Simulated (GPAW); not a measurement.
# EuP2Pd2: which magnetic order is lowest, part 2 of 2

Does EuP2Pd2 prefer parallel or opposed moments, or none?

GPAW 26.7.0; PBE with U = 6 eV on Eu f; plane waves with GPAW's PAW setups, scalar-relativistic.

So far. Step 2 (Order 1, typed as ferro +): After 15 cycles the largest moment stands at 6.74 μB.

## Step 3: Order 2, typed as antiferro q=(1/2,1/2,1/2) +-

Another pattern of signs weighs the neighbour shells otherwise.

The cell is doubled to 10 atoms to hold this order. Its mesh is chosen so that both cells sample the same points.

order2.py reads:

```python
import json
import numpy as np
from ase import Atoms
from ase.parallel import paropen, parprint
from gpaw import GPAW

atoms = Atoms(['Eu', 'Eu', 'P', 'P', 'P', 'P', 'Pd', 'Pd', 'Pd', 'Pd'],
    cell=[[-4.18636968, 4.18636968, 9.79740458],
         [0.0, 0.0, 9.79740458],
         [0.0, 4.18636968, 0.0]],
    scaled_positions=[[0.0, 0.0, 0.0],
         [0.5, 0.0, 0.0],
         [0.0, 0.38753094, 0.0],
         [0.5, 0.38753094, 0.0],
         [0.0, 0.61246906, 0.0],
         [0.5, 0.61246906, 0.0],
         [0.5, 0.75, 0.5],
         [0.0, 0.75, 0.5],
         [0.0, 0.25, 0.5],
         [0.5, 0.25, 0.5]],
    pbc=True,
    magmoms=[7.0, -7.0, 0.0, 0.0, 0.0, 0.0, 0.0, 0.0, 0.0, 0.0])
atoms.calc = GPAW(mode={'name': 'pw', 'ecut': 700},
    xc='PBE',
    kpts={'size': (5, 10, 10), 'gamma': True},
    occupations={'name': 'fermi-dirac', 'width': 0.05},
    convergence={'density': 1e-05, 'energy': 1e-05},
    maxiter=200,
    setups={'Eu': ':f,6.0'},
    symmetry={'tolerance': 1e-4},
    txt='order2.txt')
e = atoms.get_potential_energy(force_consistent=True)
res = {'free_energy': e, 'energy_sigma0': atoms.get_potential_energy(), 'fermi_energy': atoms.calc.get_fermi_level()}
res['moments'] = atoms.get_magnetic_moments().tolist()
res['total'] = atoms.get_magnetic_moment()
parprint('site moments (muB):', np.round(res['moments'], 3))
parprint(f"total moment: {res['total']:.3f} muB")
parprint(f'free energy: {e:.6f} eV')
atoms.calc.write('order2.gpw')
with paropen('results.json', 'w') as f:
    json.dump(res, f)
```

Launch:

```sh
OMP_NUM_THREADS=1 mpirun -n 8 gpaw python order2.py > order2.log
```

Output:

```text
UserWarning: The angles between your unit-cell vectors are 90.0, 68.5 and 31.1 degrees.  Results may be wrong!  Please Niggli-reduce your unit-cell so that the angles are closer to 90 degrees:

  from ase.build import niggli_reduce
  niggli_reduce(atoms)

UserWarning: The angles between your unit-cell vectors are 90.0, 68.5 and 31.1 degrees.  Results may be wrong!  Please Niggli-reduce your unit-cell so that the angles are closer to 90 degrees:

  from ase.build import niggli_reduce
  niggli_reduce(atoms)

UserWarning: The angles between your unit-cell vectors are 90.0, 68.5 and 31.1 degrees.  Results may be wrong!  Please Niggli-reduce your unit-cell so that the angles are closer to 90 degrees:

  from ase.build import niggli_reduce
  niggli_reduce(atoms)

UserWarning: The angles between your unit-cell vectors are 90.0, 68.5 and 31.1 degrees.  Results may be wrong!  Please Niggli-reduce your unit-cell so that the angles are closer to 90 degrees:

  from ase.build import niggli_reduce
  niggli_reduce(atoms)

UserWarning: The angles between your unit-cell vectors are 90.0, 68.5 and 31.1 degrees.  Results may be wrong!  Please Niggli-reduce your unit-cell so that the angles are closer to 90 degrees:

  from ase.build import niggli_reduce
  niggli_reduce(atoms)

UserWarning: The angles between your unit-cell vectors are 90.0, 68.5 and 31.1 degrees.  Results may be wrong!  Please Niggli-reduce your unit-cell so that the angles are closer to 90 degrees:

  from ase.build import niggli_reduce
  niggli_reduce(atoms)

UserWarning: The angles between your unit-cell vectors are 90.0, 68.5 and 31.1 degrees.  Results may be wrong!  Please Niggli-reduce your unit-cell so that the angles are closer to 90 degrees:

  from ase.build import niggli_reduce
  niggli_reduce(atoms)

UserWarning: The angles between your unit-cell vectors are 90.0, 68.5 and 31.1 degrees.  Results may be wrong!  Please Niggli-reduce your unit-cell so that the angles are closer to 90 degrees:

  from ase.build import niggli_reduce
  niggli_reduce(atoms)

UserWarning: Initial realspace grid (70,60,27) inconsistent with symmetries.
UserWarning: Initial realspace grid (70,60,27) inconsistent with symmetries.
UserWarning: Initial realspace grid (70,60,27) inconsistent with symmetries.
UserWarning: Initial realspace grid (70,60,27) inconsistent with symmetries.
UserWarning: Initial realspace grid (70,60,27) inconsistent with symmetries.
UserWarning: Initial realspace grid (70,60,27) inconsistent with symmetries.
UserWarning: Initial realspace grid (70,60,27) inconsistent with symmetries.
UserWarning: Initial realspace grid (70,60,27) inconsistent with symmetries.
UserWarning: Using symmetrized grid: (70,70,70).

UserWarning: Using symmetrized grid: (70,70,70).

UserWarning: Using symmetrized grid: (70,70,70).

UserWarning: Using symmetrized grid: (70,70,70).

UserWarning: Using symmetrized grid: (70,70,70).

UserWarning: Using symmetrized grid: (70,70,70).

UserWarning: Using symmetrized grid: (70,70,70).

UserWarning: Using symmetrized grid: (70,70,70).

--- order2.txt ---
Input parameters:
  mode=PW(ecut=700),
  convergence={'density': 1e-05, 'energy': 1e-05},
  kpts=MonkhorstPack(size=(5, 10, 10), gamma=True),
  maxiter=200,
  occupations=Occupations(name='fermi-dirac', width=0.05),
  setups={'Eu': ':f,6.0'},
  symmetry=Symmetry(tolerance=0.0001),
  xc=XC(name='PBE')

Diagonalizing LCAO Hamiltonian
Converting LCAO to pw mode

          Pd

        P

        P
          Pd
              Pd

        Eu  P

            P Pd

            Eu

Atoms  # Å, Bohr magnetons
|   | symbol |         x |        y |         z |    initial magnetic moments |
|---|--------|-----------|----------|-----------|-----------------------------|
| 0 |     Eu |  0.000000 | 0.000000 |  0.000000 | ( 0.0000,  0.0000,  7.0000) |
| 1 |     Eu | -2.093185 | 2.093185 |  4.898702 | ( 0.0000,  0.0000, -7.0000) |
| 2 |      P |  0.000000 | 0.000000 |  3.796797 | ( 0.0000,  0.0000,  0.0000) |
| 3 |      P | -2.093185 | 2.093185 |  8.695500 | ( 0.0000,  0.0000,  0.0000) |
| 4 |      P |  0.000000 | 0.000000 |  6.000607 | ( 0.0000,  0.0000,  0.0000) |
| 5 |      P | -2.093185 | 2.093185 | 10.899309 | ( 0.0000,  0.0000,  0.0000) |
| 6 |     Pd | -2.093185 | 4.186370 | 12.246756 | ( 0.0000,  0.0000,  0.0000) |
| 7 |     Pd |  0.000000 | 2.093185 |  7.348053 | ( 0.0000,  0.0000,  0.0000) |
| 8 |     Pd |  0.000000 | 2.093185 |  2.449351 | ( 0.0000,  0.0000,  0.0000) |
| 9 |     Pd | -2.093185 | 4.186370 |  7.348053 | ( 0.0000,  0.0000,  0.0000) |

Number of symmetries: 4

BZ-sampling:
  Number of BZ points: 500
  Number of IBZ points: 141

  Monkhorst-Pack size: [5, 10, 10]
  Monkhorst-Pack shift: [0.0, 0.05, 0.05]

Plane wave coefficients: 7304
Cutoff: 700.0 eV

Spin-components: 2 (collinear spins)
Bands:           75
Projectors:      60
Spin-degeneracy: 1
Datatype:        complex128

Parallelization:
  kpt:    8
  domain: 1
  band:   1

Density:
  Valence electrons: 118.0
  Components: 2
  Grid points: [70 70 70]
  Charge: 0.0  # |e|

Potential:
  Grid points: [70 70 70]

[... setups left out ...]
Reference energy: -1176283.240730  # eV

convergence criteria:
- Maximum integral of absolute [dens]ity change: 1e-05 electrons / valence electron
- Maximum [total energy] change in last 3 cyles: 1e-05 eV / valence electron
- Maximum integral of absolute [eigenst]ate change: 4e-08 eV^2 / valence electron
maximum number of iterations: 200

SCF iterations
|iter     |      energy | eigst |  dens |  magmom |
|---------|-------------|-------|-------|---------|
|iter:   1|       0s |  -77.956304 | +1.21 |       |  +0.0000|
|iter:   2|     167s |  -71.839921 | +0.29 | -0.88 |  +0.0000|
|iter:   3|     332s |  -65.183294 | +0.26 | -1.01 |  -0.0000|
|iter:   4|     500s |  -65.136493 | -0.68 | -1.58 |  -0.0000|
|iter:   5|     666s |  -65.067816 | -1.42 | -1.71 |  +0.0000|
|iter:   6|     834s |  -65.050067 | -2.08 | -2.09 |  +0.0000|
|iter:   7|    1001s |  -65.048784 | -2.46 | -2.48 |  +0.0000|
|iter:   8|    1164s |  -65.048641 | -3.13 | -3.01 |  -0.0000|
```

Elapsed: 25 min, on 8 MPI ranks of Arm Neoverse V2, shared host; peak memory 13 GiB.

The program warns that the cell vectors are strongly skewed. A reduced cell would be the safer input.

The run was cut off at its time limit.

The skewed cell forces a large grid; a reduced cell would run far faster.

## Step 4: Run 3 (no spin polarisation)

A run without seeds gives the energy of the state without moments.

nospin.py reads:

```python
import json
import numpy as np
from ase import Atoms
from ase.parallel import paropen, parprint
from gpaw import GPAW

atoms = Atoms(['Eu', 'P', 'P', 'Pd', 'Pd'],
    cell=[[-2.09318484, 2.09318484, 4.89870229],
         [2.09318484, -2.09318484, 4.89870229],
         [2.09318484, 2.09318484, -4.89870229]],
    scaled_positions=[[0.0, 0.0, 0.0],
         [0.38753094, 0.38753094, 0.0],
         [0.61246906, 0.61246906, 0.0],
         [0.25, 0.75, 0.5],
         [0.75, 0.25, 0.5]],
    pbc=True)
atoms.calc = GPAW(mode={'name': 'pw', 'ecut': 700},
    xc='PBE',
    kpts={'size': (10, 10, 10), 'gamma': True},
    occupations={'name': 'fermi-dirac', 'width': 0.05},
    convergence={'density': 1e-05, 'energy': 1e-05},
    maxiter=200,
    setups={'Eu': ':f,6.0'},
    symmetry={'tolerance': 1e-4},
    txt='nospin.txt')
e = atoms.get_potential_energy(force_consistent=True)
res = {'free_energy': e, 'energy_sigma0': atoms.get_potential_energy(), 'fermi_energy': atoms.calc.get_fermi_level()}
parprint(f'free energy: {e:.6f} eV')
atoms.calc.write('nospin.gpw')
with paropen('results.json', 'w') as f:
    json.dump(res, f)
```

Launch:

```sh
OMP_NUM_THREADS=1 mpirun -n 8 gpaw python nospin.py > nospin.log
```

Output:

```text
free energy: -22.673511 eV

--- nospin.txt ---
Input parameters:
  mode=PW(ecut=700),
  convergence={'density': 1e-05, 'energy': 1e-05},
  kpts=MonkhorstPack(size=(10, 10, 10), gamma=True),
  maxiter=200,
  occupations=Occupations(name='fermi-dirac', width=0.05),
  setups={'Eu': ':f,6.0'},
  symmetry=Symmetry(tolerance=0.0001),
  xc=XC(name='PBE')

Diagonalizing LCAO Hamiltonian
Converting LCAO to pw mode

       P

[...]
|          0 |       -40.166 |     2.000 |
|        ... |               |           |
|         23 |         7.622 |     2.000 |
|         24 |         8.304 |     2.000 |
|         25 |         8.625 |     2.000 |
|         26 |         8.625 |     2.000 |
[...]
|         36 |        13.156 |     0.000 |
|         37 |        13.626 |     0.000 |
|         38 |        15.114 |     0.000 |
|         39 |        15.151 |     0.000 |

No gap
No difference between direct/indirect transitions

[key lines of the parts left out:]
Free energy:     -22.673511
Converged in 28 steps
dipole moment: (-23.241758, -23.241758, -1.528906)  # |e|*Ang
Fermi level: 10.587
```

Run time: 2.4 min. Hardware: 8 MPI ranks; peak memory 2.5 GiB; 19 min of CPU time.

This step gave:

```
final state : non-magnetic (no spin polarisation)
```

It lies 9857 meV a seeded atom over the first start.

## Step 5: Energies of the orders

These are free energies at a smearing of 0.05 eV, so its entropy term is in the differences. They are divided by the number of seeded atoms, so that cells of unlike size compare. Wavevectors q in the names are fractions of the reciprocal vectors of the first run's cell.

Orders:

| start | final state | typed order kept | energy over the lowest (meV a seeded atom) | largest site moment (μB) | net moment (μB a primitive cell) | mesh matched | CPU time (s) |
| --- | --- | --- | --- | --- | --- | --- | --- |
| ferro + | ferromagnetic | yes | 0 | 6.738 | 6.959 | yes | 1278 |
| no spin polarisation | non-magnetic | - | 9857 | 0 | 0 | yes | 1131 |

## Step 6: Summary of results

| Item | Value |
| --- | --- |
| lower run | with moments |
| largest site moment | 6.74 μB |
| next state | non-magnetic, 9857 meV a seeded atom higher |
| run without spin seeds, over the lowest | 9857 meV a seeded atom |

No opposed order could be compared. The parallel start holds moments up to 6.74 μB. 1 start gave no converged result and is missing from the ranking; where cut off, the energy had nearly settled, -0.8 meV a seeded atom from the lowest, so the ranking at the top is open. Under a U a spinless open shell is left with part-filled orbitals, which the U penalises, so its energy is no clean measure of what the moments gain. No antiferromagnetic order was obtained, so the session says nothing on how the moments order. The f shell is half filled, so the spin-only picture is fair.

[Logs and program files are shortened in this print: banners, set-up blocks, solver, clock and traceback lines can be left out without a mark of their own.]

[Logs are printed without paths, hosts, clocks, repeated set-up lines and the standing remarks that a program may print on its own settings, such as how far it seeks lower states.]

[Hosts, paths, dates, database ids (printed as entryN), source tags and the programs' standing remarks are cut or masked in the printed files.]

[Where a cell is said to come from a database of computed structures, the database is the Materials Project.]
